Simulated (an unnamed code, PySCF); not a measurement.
C3H6Ge, SMILES `C=[CH][Ge][CH3]` (excited triplet; C–C–Ge–C torsion 0°) (charge 0, multiplicity 3). This triplet is an excited state, 1.33 eV above the relaxed singlet at the level B3LYP-D3(BJ)/def2-TZVP (PySCF).

All values below come from B3LYP/cc-pVTZ // B3LYP-D3(BJ)/def2-TZVP (unnamed code).

Input for the unnamed code:
```yaml
crystal:
  periodic: [false, false, false]
  atoms:
    - { symbol: C, position_ang: [1.729099, 0.252051, -0.316162] }
    - { symbol: C, position_ang: [1.286359, -0.327049, 0.810936] }
    - { symbol: Ge, position_ang: [-0.578882, -0.609752, 1.19491] }
    - { symbol: C, position_ang: [-1.895125, 0.004546, -0.175146] }
    - { symbol: H, position_ang: [1.061702, 0.602972, -1.0948] }
    - { symbol: H, position_ang: [2.789597, 0.394281, -0.495791] }
    - { symbol: H, position_ang: [1.993281, -0.662518, 1.561495] }
    - { symbol: H, position_ang: [-1.709883, -0.531127, -1.106156] }
    - { symbol: H, position_ang: [-2.905901, -0.200533, 0.169062] }
    - { symbol: H, position_ang: [-1.77025, 1.07713, -0.324162] }
basis:
  gaussian: { orbitals: cc-pVTZ }
hamiltonian:
  xc: b3lyp
magnetization:
  spin_polarized: true
  initial_magnetization: 2
```

Output:

```
Functional definition: B3LYP
1266 factors; their error is unknown
mean field evaluation 1: about -59707.6817 eV, gradient 6.2e1 eV
mean field evaluation 2: about -59629.3802 eV, gradient 1.2e2 eV
mean field evaluation 4: about -59725.9508 eV, gradient 1.8e1 eV
mean field evaluation 8: about -59727.8426 eV, gradient 3.3e-1 eV
mean field evaluation 16: about -59727.9995 eV, gradient 2.3e-3 eV
mean field -59727.99947594 eV, -2194.9634956487 hartree, gradient 2.8e-5 eV, S^2 2.010232; 0 other end points of the search recorded, 0 dependent functions left out
reference -59727.99973044 eV, -2194.9635050015 hartree; 29, 27 occupied and 188, 190 virtual orbitals, 1266 factors
Total energy: -59727.99973044 eV, -2194.9635050015 hartree
```
